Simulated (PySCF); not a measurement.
Gas-phase reaction: CH₃SiH₂ + CH₃ → (CH₃)₂SiH₂

Energies from PySCF, thermal terms from the rigid-rotor harmonic-oscillator model, ideal gas at 1 bar. † marks an energy on the PBE0/def2-TZVP geometry and frequencies; other levels use their own. MP2 and CCSD(T) freeze the core. 6-31G* has spherical d functions here. Open shells (unrestricted): CH₃SiH₂ (multiplicity 2), CH₃ (multiplicity 2); the rest are closed-shell singlets. B3LYP is the form with VWN-RPA correlation. CH₃SiH₂: computed as isolated molecules; such fragments, hydroxides, amides, oligomers or adducts are transient or little studied in the gas. MP2 isn't extrapolated to the basis-set limit; its ΔH°(298 K) is -364.7 kJ in def2-SVP and -380.4 kJ in def2-TZVPP. CCSD(T) isn't extrapolated to the basis-set limit; its ΔH°(298 K) is -354.3 kJ in def2-SVP and -368.2 kJ in def2-TZVPP. The harmonic model lacks anharmonicity and excited electronic states, which grow with temperature; levels with a mode under 35 cm⁻¹ are left out. Internal rotation in CH₃SiH₂, (CH₃)₂SiH₂ is treated as a harmonic vibration of one conformer, which makes the entropy rough.

ΔH° and ΔS° at 298 K: B3LYP/6-31G* -352 kJ, -166 J/K; CCSD(T)/def2-SVP† -354 kJ, -165 J/K; HF/6-31G* -265 kJ, -169 J/K; HF/def2-TZVP† -263 kJ, -165 J/K; MP2/def2-SVP† -365 kJ, -165 J/K; MP2/def2-TZVPP† -380 kJ, -165 J/K.

### Question
With the heat capacities included, give log10 K (1 bar) at 500, 600, 1200, 1800, 2000 K from B3LYP/6-31G*, CCSD(T)/def2-SVP†, HF/6-31G*, HF/def2-TZVP†, MP2/def2-SVP†, MP2/def2-TZVPP†.

### Answer
```csv
T (K),B3LYP/6-31G*,CCSD(T)/def2-SVP†,HF/6-31G*,HF/def2-TZVP†,MP2/def2-SVP†,MP2/def2-TZVPP†
500,28.1,28.3,18.8,18.8,29.4,31.1
600,21.9,22.2,14.2,14.2,23.1,24.4
1200,6.6,6.8,2.6,2.8,7.2,7.9
1800,1.6,1.8,-1.1,-0.9,2.1,2.5
2000,0.7,0.8,-1.9,-1.6,1.1,1.5
```
